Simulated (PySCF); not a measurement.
A structure optimised at B3LYP-D3(BJ)/def2-SVP, used in a PySCF frequency run:

```xyz
9

Ge    -0.0984     0.3354     0.0867
C      1.6641    -0.5238     0.1227
O     -1.3389    -0.7879    -0.5667
H     -0.1301     1.5183    -0.8972
H     -0.5059     0.7923     1.5113
H      1.6631    -1.3900     0.8019
H      2.4259     0.1909     0.4720
H      1.9365    -0.8665    -0.8865
H     -1.5140    -1.5327     0.0225
```

Task: Write its SMILES and formula.

Result: [CH3][GeH2][OH], CH₆GeO

Task: What are its rotational constants (standard atomic weights)?

Result: 13.729, 5.8665, 4.5132 GHz
